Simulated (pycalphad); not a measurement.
**Effect of Cr content in Al-Cr-Mn-Mg**

All values are pycalphad results on the COST 507 light-alloy database (1999) (1 atm), not direct measurements. These are 1990s assessments: newer ones move some temperatures and phases. The system is extrapolated from its subsystems; higher-order compounds may be missing. Phase fractions are per mole of atoms.

```json
[
 {"alloy": "Al-1.32Cr-2.5Mn-1.17Mg (at.%)", "liquidus (°C)": "809", "first solid": "AL11CR2", "solidus (°C)": "637", "phases at 297 °C": "FCC_A1 0.73, AL6MN 0.17, AL13CR2 0.10"},
 {"alloy": "Al-1.99Cr-2.5Mn-1.17Mg (at.%)", "liquidus (°C)": "840", "first solid": "AL11CR2", "solidus (°C)": "635", "phases at 297 °C": "FCC_A1 0.68, AL6MN 0.17, AL13CR2 0.15"},
 {"alloy": "Al-2.65Cr-2.5Mn-1.17Mg (at.%)", "liquidus (°C)": "864", "first solid": "AL11CR2", "solidus (°C)": "634", "phases at 297 °C": "FCC_A1 0.63, AL13CR2 0.20, AL6MN 0.17"},
 {"alloy": "Al-7.95Cr-2.5Mn-1.17Mg (at.%)", "liquidus (°C)": "969", "first solid": "AL4CR", "solidus (°C)": "585", "phases at 297 °C": "AL13CR2 0.60, FCC_A1 0.23, AL6MN 0.17"},
 {"alloy": "Al-10.6Cr-2.5Mn-1.17Mg (at.%)", "liquidus (°C)": "996", "first solid": "AL4CR", "solidus (°C)": "472", "phases at 297 °C": "AL13CR2 0.79, AL6MN 0.18, ALMG_BETA 0.03, AL11CR2 under 0.01"}
]
```

Database names, with the compositions (at.%) that they take in these runs: AL11CR2: Al 85 Cr 15; AL13CR2: Al 87 Cr 13; AL6MN: Al 86 Mn 14; ALMG_BETA: Al 61 Mg 39; AL4CR: Al 80 Cr 20. FCC_A1 is fcc.
